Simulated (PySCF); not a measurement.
Gas-phase reaction: BH₃ + 4 NH₂ ⇌ HBNH + 3 NH₃

Method: PySCF energies plus ideal-gas RRHO corrections (1 bar). † marks an energy on the PBE0/def2-TZVP geometry and frequencies. MP2 freezes the core. Open shells (unrestricted): NH₂ (multiplicity 2); the rest are closed-shell singlets. HBNH: computed as isolated molecules; such fragments, hydroxides, amides, oligomers or adducts are transient or little studied in the gas. MP2 isn't extrapolated to the basis-set limit.

LDA/def2-TZVP† gives ΔH°(298 K) = -1124 kJ.

Question: What do MP2/def2-TZVPP†, ωB97X-V/def2-TZVP†, M06-2X/def2-TZVP† give?

Answer: MP2/def2-TZVPP†: -979 kJ; ωB97X-V/def2-TZVP†: -900 kJ; M06-2X/def2-TZVP†: -932 kJ. For scale, ΔH°(298 K) is -1124 kJ at this level, -926 kJ at ωB97M-V/def2-TZVP†, and runs from -1189 to -526 kJ over the 20 levels computed.
